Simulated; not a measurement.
A set of cells, compared by their band gap.

Cell A: Si (diamond, Fd-3m), 2 atoms in the cell, k-point mesh 12×12×12 on the run's own vectors.
```
Si
1.0
    0.00000     2.73487     2.73487
    2.73487     0.00000     2.73487
    2.73487     2.73487     0.00000
Si
2
Direct
  0.00000   0.00000   0.00000
  0.25000   0.25000   0.25000
```

Cell B: Sn (grey tin, Fd-3m), 2 atoms in the cell, k-point mesh 16×16×16 on the run's own vectors.
```yaml
crystal:
  lattice:
    - [0.00000, 3.32832, 3.32832]
    - [3.32832, 0.00000, 3.32832]
    - [3.32832, 3.32832, 0.00000]
  atoms:
    - { symbol: Sn, position: [0.00000, 0.00000, 0.00000] }
    - { symbol: Sn, position: [0.25000, 0.25000, 0.25000] }
```

Cell C: Pb (diamond, Fd-3m), 2 atoms in the cell; this is a structure built by hand that this text hasn't matched to a measured one, k-point mesh 16×16×16 on the run's own vectors.
```xyz
2
Lattice="0.0000 3.5319 3.5319 3.5319 0.0000 3.5319 3.5319 3.5319 0.0000" Properties=species:S:1:pos:R:3 pbc="T T T"
Pb     0.0000     0.0000     0.0000
Pb     1.7659     1.7659     1.7659
```

All numbers come from an electronic-structure code, plane waves with PAW, the program's default PAW set, cutoff 420 eV, 500 eV for r2SCAN. The structures are at rest with PBE; other levels are single points on them. Neutral cells; Fermi-Dirac smearing of at most 0.10 eV in the solids, energies taken to zero width. The lattices are those relaxed with PBE, so at other levels the solids can be strained, which adds to the spread. Spin-orbit coupling is left out. A dispersion term ran beside these levels; it doesn't touch the electrons. Gaps are highest filled to lowest empty Kohn-Sham level on the run's k-point mesh, states of defects and surfaces included; edges off the mesh make the true gap smaller, and under 0.08 eV counts as none.

Problem. Predict the band gap (eV) of each cell with r2SCAN.

Solution. 
```tsv
cell	r2SCAN
A	0.79 (indirect)
B	none
C	none
```

With r2SCAN the value is lowest for B and C and highest for A.

Problem. And at the other levels?

Solution. 
| system | PBE |
|---|---|
| A | 0.61 (indirect) |
| B | none |
| C | none |

With PBE the value is lowest for B and C and highest for A.
